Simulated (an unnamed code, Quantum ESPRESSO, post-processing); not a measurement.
# C6 chain between two In chains: ballistic transmission, part 4 of 4

How well does the junction conduct in the ballistic limit? It is: C6 chain between two In chains.

Quantum ESPRESSO 7.5; plane-wave DFT, PBE, GBRV ultrasoft pseudopotentials; cross-check by the unnamed code with PAW datasets.

So far. Step 2 (Ground state): The run needed 36 iterations to bring the estimated error under 1e-07 Ry; the largest force on any atom, held or free, is 1.73 eV/Å. Step 3 (Transmission with pwcond.x): At no point does T exceed the number of channels.

## (5) The same in the unnamed code

A second code with its own PAW datasets, on the same atoms.

Level of this step: plane-wave DFT, PBE, unnamed-code PAW (unnamed code).

Contents of input.yaml:

```yaml
crystal:
  lattice:
    - [7.5, 0.0, 0.0]
    - [0.0, 7.5, 0.0]
    - [0.0, 0.0, 37.0114]
  atoms:
    - { symbol: In, position: [0.5, 0.5, 0.0] }
    - { symbol: In, position: [0.5, 0.5, 0.0797051719] }
    - { symbol: In, position: [0.5, 0.5, 0.1594103438] }
    - { symbol: In, position: [0.5, 0.5, 0.2391155158] }
    - { symbol: In, position: [0.5, 0.5, 0.3188206877] }
    - { symbol: C, position: [0.5, 0.5, 0.3740928471] }
    - { symbol: C, position: [0.5, 0.5, 0.407325851] }
    - { symbol: C, position: [0.5, 0.5, 0.4435309121] }
    - { symbol: C, position: [0.5, 0.5, 0.476763916] }
    - { symbol: C, position: [0.5, 0.5, 0.5129689771] }
    - { symbol: C, position: [0.5, 0.5, 0.546201981] }
    - { symbol: In, position: [0.5, 0.5, 0.6014741404] }
    - { symbol: In, position: [0.5, 0.5, 0.6811793123] }
    - { symbol: In, position: [0.5, 0.5, 0.7608844842] }
    - { symbol: In, position: [0.5, 0.5, 0.8405896562] }
    - { symbol: In, position: [0.5, 0.5, 0.9202948281] }
kpoints:
  mp_grid: { grid: [1, 1, 4] }
hamiltonian:
  xc: pbe
scf:
  occupations: { method: fermi_dirac, width: 0.1 }
  convergence: { dr2_threshold: 1.0e-08 }
output:
  transmission:
    leads: [[0, 1]]
    e_range: [-2.0, 2.0]
    de: 0.05
    kmesh: [1, 1]
    reduced_basis: true
  write_potential: true
  write_density: true
  volumetric_format: npy
  elf: true
```

Started as:

```bash
> dft run input.yaml --threads 4 --pin off --max-ram 8192MiB --backend cpu --events-out ev --progress --plain --runs-dir out
```

Numbers of over 12 decimals in the logs are rounded to 6 here.

Log:

```text
Engine: dft, aarch64-unknown-linux-gnu
Pseudopotentials: kind: paw
Pseudopotential: In, paw, valence charge 13, recommended cutoff 420 eV (normal), In.paw
Pseudopotential: C, paw, valence charge 4, recommended cutoff 420 eV (normal), C.paw
Functional definition: PBE
  parameter kappa = 0.804
  parameter beta = 0.066725
  exchange = pbe_x(kappa = kappa, mu = beta*pi^2/3)
  correlation = pbe_c(beta = beta)
Crystal: 16 atoms, lattice volume = 2081.891 Å³
Basis set: ecut = 420 eV, 40739 PW (Γ)
Bands: 93, of which v1, the nominal top of the filled ones, is band 77 counted from 1 (76 counted from 0)
Symmetry: 16 space group operations
Space group: P4/mmm (ITA 123), of the structure as read, at distance tolerance 1.3e-4 Å
k-points: 3 of 4
Non-local potential: In, projectors of the file, l = 0: 2, l = 1: 2, l = 2: 2, l = 3: 2
Non-local potential: C, projectors of the file, l = 0: 2, l = 1: 2, l = 2: 1
PAW form: soft (Blöchl's): semilocal exchange-correlation on the pseudo side does not see the compensation charge
PAW one-centre angular grid: In, 590 points (default); XC on 64 Gauss nodes
PAW one-centre angular grid: C, 110 points (default); XC on 64 Gauss nodes
Initial density: superposition of atomic densities (neutral atoms: chi_scale 0, normalization atom), corrected by the library's trained network
Initial wavefunctions: pseudopotential atomic-orbital guess
Functional: x = pbe(κ = 0.804, μ = 0.219515), c = pbe(β = 0.066725)
SCF iter   1: F=—  HF=-57464.659164 eV  |F-HF|=—  |Δ(HF+E_count)|=         —  Δρ=3.63e-3  dr2=8.84e0  ethr=1.77e-3  ⟨swp⟩=6.3  Hψ=1121  notcnv=0
preconditioner: auto → LDOS  [metal: Δε(μ)=0.013 eV  Ē_g=12.779 eV  σ=0.100 eV  W_gap=0.03  n_scr=184 (ndim 8)  ℏωp=10.1 eV  f_vac=0.653  D(μ)=19.22/eV (n_scr^D=86)  β→1.0]
SCF iter   2: F=—  HF=-57464.480087 eV  |F-HF|=—  |Δ(HF+E_count)|=   1.79e-1  Δρ=2.52e-3  dr2=2.43e0  ethr=1.77e-3  ⟨swp⟩=5.0  Hψ=591  notcnv=0
SCF iter   3: F=—  HF=-57464.419998 eV  |F-HF|=—  |Δ(HF+E_count)|=   6.01e-2  Δρ=8.82e-4  dr2=1.07e-1  ethr=1.58e-3  ⟨swp⟩=2.7  Hψ=299  notcnv=0
SCF iter   4: F=—  HF=-57464.412288 eV  |F-HF|=—  |Δ(HF+E_count)|=   7.71e-3  Δρ=4.39e-4  dr2=1.54e-2  ethr=6.93e-5  ⟨swp⟩=2.7  Hψ=553  notcnv=0
SCF iter   5: F=—  HF=-57464.410663 eV  |F-HF|=—  |Δ(HF+E_count)|=   1.63e-3  Δρ=1.64e-4  dr2=5.91e-3  ethr=9.99e-6  ⟨swp⟩=2.0  Hψ=458  notcnv=0
SCF iter   6: F=—  HF=-57464.410355 eV  |F-HF|=—  |Δ(HF+E_count)|=   3.08e-4  Δρ=8.56e-5  dr2=5.54e-4  ethr=3.84e-6  ⟨swp⟩=2.0  Hψ=284  notcnv=0
SCF iter   7: F=—  HF=-57464.410323 eV  |F-HF|=—  |Δ(HF+E_count)|=   3.21e-5  Δρ=5.35e-5  dr2=2.62e-4  ethr=3.60e-7  ⟨swp⟩=2.0  Hψ=514  notcnv=0
SCF iter   8: F=—  HF=-57464.410306 eV  |F-HF|=—  |Δ(HF+E_count)|=   1.68e-5  Δρ=1.95e-5  dr2=3.18e-5  ethr=1.70e-7  ⟨swp⟩=3.0  Hψ=569  notcnv=0
SCF iter   9: F=—  HF=-57464.410301 eV  |F-HF|=—  |Δ(HF+E_count)|=   5.12e-6  Δρ=7.66e-6  dr2=6.59e-6  ethr=2.06e-8  ⟨swp⟩=3.0  Hψ=570  notcnv=0
SCF iter  10: F=—  HF=-57464.409672 eV  |F-HF|=—  |Δ(HF+E_count)|=   6.28e-4  Δρ=3.63e-6  dr2=8.63e-7  ethr=4.28e-9  ⟨swp⟩=2.0  Hψ=339  notcnv=0
SCF iter  11: F=—  HF=-57464.409672 eV  |F-HF|=—  |Δ(HF+E_count)|=   5.61e-8  Δρ=1.67e-6  dr2=1.87e-7  ethr=5.61e-10  ⟨swp⟩=2.0  Hψ=504  notcnv=0
SCF iter  12: F=—  HF=-57464.409672 eV  |F-HF|=—  |Δ(HF+E_count)|=   1.66e-8  Δρ=5.94e-7  dr2=3.10e-8  ethr=1.22e-10  ⟨swp⟩=3.0  Hψ=591  notcnv=0
SCF iter  13: F=-57464.409672 eV  HF=-57464.409672 eV  |F-HF|=5.94e-9  |Δ(HF+E_count)|=  9.97e-10  Δρ=3.99e-7  dr2=7.55e-9  ethr=6.49e-12  ⟨swp⟩=7.3  Hψ=693  notcnv=0
SCF 1 converged in 13 iterations: F = -57464.409672 eV  dr2 = 7.55e-9
  greatest PAW one-centre occupation: 0.983 electrons in one spin orbital (limit 2), on the In atom at site 11 (counted from 0), in its partial waves of l = 2
transmission: 46 of 276 steps passed
transmission: 92 of 276 steps passed
[...]
transmission: 276 of 276 steps passed
WARN: The output density's exchange-correlation potential varies sharply where the density is thin. Do not read a vacuum level from v_tot or v_xc, or from such a field of the output density. On a cell that repeats whose density bears no net charge and no dipole along the vacuum's axis use v_es (v_loc + v_h of the components); under efield.dipole_correction with no amplitude use v_es + v_field, which holds any externa [...]
SCF converged after 13 iterations
Free energy (F): -57464.409672 eV
Harris-Foulkes:  -57464.409672 eV  (|F-HF|=5.94e-9)
Internal energy: -57463.649050 eV  (E = F + TS)
E sigma→0 (E₀):  -57464.029361 eV
Entropy (-TS):   -0.760622 eV (-47.539 meV/atom)
Fermi energy:    -1.455857 eV
--- Per-component energies (eV) ---
  E_band       = -2014.377343
  E_kinetic    = 2929.010745
  E_local      = -28179.739817  (includes V_loc(G=0)·N_el)
  E_nonlocal   = 3825.201131
  E_hartree    = 11874.079539
  E_xc         = -2429.736642
  E_vxc        = -1328.491421  (∫ρ·V_xc dr)
  E_paw        = -42103.523023  (= ΣΔE_a)
  E_vpaw       = -3008.509855  (= ΣTr[D̂ρ^β])
  E_aug_tail   = 0.000304  (compensation charges beyond the density's cutoff)
  E_ewald      = -3378.941286
  E_smearing   = -0.760622  (= −TS)
  E_closure    = 0.000000  (closes the sum)
  Σ components = -57464.409672   (vs F -57464.409672, Δ=0.00e0)
--- Band table (eV) ---
  k-point 0: bands = [... 73 lower, -1.6926, -1.5736, -1.5736, -1.5110, -1.5110, -1.2351, -1.2351, -1.1266, ... 12 higher]
  k-point 1: bands = [... 73 lower, -1.6936, -1.5848, -1.5848, -1.4827, -1.4827, -1.3010, -1.3010, -1.0406, ... 12 higher]
  k-point 2: bands = [... 73 lower, -1.6946, -1.5924, -1.5924, -1.4465, -1.4465, -1.3565, -1.3565, -0.9360, ... 12 higher]
--- Transmission ---
  basis      : 497 plane waves across, 46 finite elements along
  points     : 1, standing for a mesh of 1 x 1
  energies   : 81 from -2.000000 to 2.000000 eV about the Fermi level, 0.050000 eV apart; the leads are filled to 0.000000 eV, and channels, transmission and decay are at 0.000000 eV
  crystal 0  : In1, at the sites [0, 1], period 2.9500 Å, over 29.50 Å; its Hamiltonian steps by up to 23.1 meV
    offset         : up to 0.0000 Å between an atom of the period and one for which it stands
    channels       : 3.000000e0 a spin
    conductance    : none, the energies end too early or step too widely for 300 K: set another output.transmission.e_range or a lower de, or, where they end at an eighth of basis.ecutwfc, a higher one
  junction   : crystal 0 to crystal 0, -1.48 to 32.59 Å
    transmission   : 9.302604e-1 a spin
    error estimate : 3.908404e-5 a spin from the reduction of the transverse basis, at the most 6.566124e-5 at -0.100000 eV
    conductance    : none, the energies end too early or step too widely for 300 K: set another output.transmission.e_range or a lower de, or, where they end at an eighth of basis.ecutwfc, a higher one
```

Elapsed: 45 s, on 4 threads of Arm Neoverse V2, shared host; peak memory 3.3 GiB.

Read from the output:

| Item | Value |
| --- | --- |
| free energy | -57464.4097 eV |
| energy at zero smearing | -57464.0294 eV |
| smearing term TS | 0.7606 eV |
| Fermi energy | -1.456 eV |
| symmetry operations | 16 |
| transmission at the Fermi level, one spin | 0.9303 |
| step of the lead's Hamiltonian over a period | 23.1 meV |

Per spin. Table of transmission by energy, zero at the Fermi level:

```csv
energy (eV),transmission
-2.000,0
-1.800,0
-1.600,0
-1.400,0
-1.200,1.3e-6
-1.000,4.3e-6
-0.800,5.9e-6
-0.600,6.8e-6
-0.400,7.4e-6
-0.200,7.9e-6
0.000,0.930
0.200,1.18
0.400,1.40
0.600,1.65
0.800,1.85
1.000,1.96
1.200,1.99
1.400,2.00
1.600,2.00
1.800,2.00
2.000,2.00
```

Per spin. Open channels against energy, zero at the Fermi level:

energy (eV), open channels and a bar:
```
    -2.00       0.00 
    -1.90       0.00 
    -1.80       0.00 
    -1.70       0.00 
    -1.55       0.00 
    -1.45       0.00 
    -1.35       0.00 
    -1.25       0.00 
    -1.15       1.00 ##########
    -1.05       1.00 ##########
    -0.90       1.00 ##########
    -0.80       1.00 ##########
    -0.70       1.00 ##########
    -0.60       1.00 ##########
    -0.50       1.00 ##########
    -0.40       1.00 ##########
    -0.25       1.00 ##########
    -0.15       3.00 ##############################
    -0.05       3.00 ##############################
     0.00       3.00 ##############################
     0.05       3.00 ##############################
     0.15       3.00 ##############################
     0.25       3.00 ##############################
     0.40       3.00 ##############################
     0.50       3.00 ##############################
     0.60       3.00 ##############################
     0.70       3.00 ##############################
     0.80       3.00 ##############################
     0.90       3.00 ##############################
     1.05       3.00 ##############################
     1.15       3.00 ##############################
     1.25       3.00 ##############################
     1.35       3.00 ##############################
     1.45       3.00 ##############################
     1.55       3.00 ##############################
     1.70       3.00 ##############################
     1.80       3.00 ##############################
     1.90       3.00 ##############################
     2.00       3.00 ##############################
```

Electrostatic potential energy in the ca plane at fractional y = 0.500, with atoms of In and C within 0.2 Å of it. With pseudopotentials it is smooth inside the atoms' cores, unlike the true potential.

Ten even steps from '0' (-53 eV) to '9' (3 eV), each cell a mean:
```
99999999999999999999999999999999999999999999
99999999999999999999999999999999999999999999
99999999999999999999999999999999999999999999
99999999999999999999999999999999999999999999
99999999999999999999999999999999999999999999
99999999999999999999999999999999999999999999
98888999998888999988889999999999999999999999
87545799875457899864578988888888888888888988
74212588852124898521147742552364245236424622
73111378731113788411126500110030001003000100
73111488741113788411137610230141023004201300
86324689863236898742358876776687677668767866
98777899987778999877789999999999999999999999
99999999999899999998899999999999999999999999
99999999999999999999999999999999999999999999
99999999999999999999999999999999999999999999
99999999999999999999999999999999999999999999
99999999999999999999999999999999999999999999
99999999999999999999999999999999999999999999
99999999999999999999999999999999999999999999
```
Columns run along c (16.0 Å, from fractional 0.13 to 0.56 of the cell; values clipped at the 3rd and 97th percentile), rows up along a (7.5 Å). Atoms in or near the plane, at fractional coordinates: In at (0.16, 0.50), In at (0.24, 0.50), In at (0.32, 0.50), C at (0.37, 0.50), C at (0.41, 0.50), C at (0.44, 0.50), C at (0.48, 0.50), C at (0.51, 0.50), C at (0.55, 0.50).

ELF in the ca plane at fractional y = 0.500, with atoms of In and C within 0.2 Å of it. It is the smooth field of the valence electrons, not physical close to the nuclei.

Ten even steps from '0' (0.00) to '9' (0.88), each cell a mean:
```
00000000000000000000000000000000000000000000
00000000000000000000000000000000000000000000
00111000011110000111000000000000000000000000
12232211123321001232100000000000000000000000
23444321234432112443210011110000011000001111
34444432345443224543211233332111233211123333
33333433443333335533222566665434566543456666
33333333433333345333323787887777788777778878
33101334331013345320124986896797599669858967
32000233320002244300014961781496078239716923
32000333330002244310024973893597289459737945
33223334333223345332223887897788799778779978
33333333433333345433223677776555677765567777
34444433344443235543222355444222345432234455
23444322245443113554211122221000122110012222
12343211134431112343200001000000000000000010
01222100112210001222100000000000000000000000
00000000000000000010000000000000000000000000
00000000000000000000000000000000000000000000
00000000000000000000000000000000000000000000
```
Columns run along c (16.0 Å, from fractional 0.13 to 0.56 of the cell), rows up along a (7.5 Å). Atoms in or near the plane, at fractional coordinates: In at (0.16, 0.50), In at (0.24, 0.50), In at (0.32, 0.50), C at (0.37, 0.50), C at (0.41, 0.50), C at (0.44, 0.50), C at (0.48, 0.50), C at (0.51, 0.50), C at (0.55, 0.50).

The unnamed code finds T = 0.930 against pwcond's 1.15.

## (6) All levels side by side

All levels:

```csv
step,T at the Fermi level (per spin),conductance (G0),r.m.s. T(E) from the first,CPU time of the step (s),peak memory (GiB)
unnamed code,0.9303,-,0,165.9,3.295
pwcond,1.151,1.151,0.07915,-,-
"pwcond, changed setting",1.133,1.133,0.07576,-,-
```

Per spin. Transmission against energy, zero at the Fermi level:

```csv
energy (eV),unnamed code,pwcond,"pwcond, changed setting"
-2.00,0,4.5e-6,6.7e-6
-1.80,0,0,0
-1.60,0,0,0
-1.40,0,0,0
-1.20,1.3e-6,3.5e-8,0
-1.00,4.3e-6,3.5e-6,3.5e-6
-0.90,5.2e-6,4.5e-6,4.5e-6
-0.70,6.4e-6,5.8e-6,5.9e-6
-0.50,7.1e-6,6.7e-6,6.8e-6
-0.30,7.7e-6,7.3e-6,7.5e-6
-0.10,0.569,1.00,0.977
0.00,0.930,1.15,1.13
0.10,1.07,1.16,1.15
0.30,1.29,1.22,1.20
0.50,1.53,1.52,1.50
0.70,1.76,1.76,1.75
0.90,1.91,1.92,1.91
1.00,1.96,1.98,1.98
1.20,1.99,1.99,1.98
1.40,2.00,2.00,2.00
1.60,2.00,2.00,2
1.80,2.00,2,2.00
2.00,2.00,2.00,2.00
```

## (7) Worked from the printed numbers

G = 1.15 × 77.48 µS = 89.2 µS a cell, a resistance of 11.2 kΩ.

## (8) What came out

```
conductance from T at the Fermi level, a cell (G₀ = 2e²/h) : 1.15 G₀
lead channels per spin                                     : 3.00
the same conductance by unnamed                            : 0.930 G₀
```

What this shows: The junction conducts 1.15 G₀ a cell at the Fermi level (PBE, GBRV ultrasoft). At the Fermi level the junction passes 38 % of what the leads offer. At the Fermi level pwcond and the unnamed code differ by 24 %; unlike potentials, short leads and band edges at slightly different energies can each add to that; the cause was not traced. Over -2 to 2 eV, T lies between 0 and 2 per spin. The geometry is as built, not relaxed, and the leads are short.

[Logs are printed without paths, hosts, clocks, repeated set-up lines and the standing remarks that a program may print on its own settings, such as how far it seeks lower states.]

[Hosts, paths, dates, database ids (printed as entryN), source tags and the programs' standing remarks are cut or masked in the printed files.]

[Maps of the electrostatic potential energy from the unnamed code leave out the sawtooth potential of an applied field or a dipole correction, so their vacuum need not be flat; planar profiles and work functions include it.]
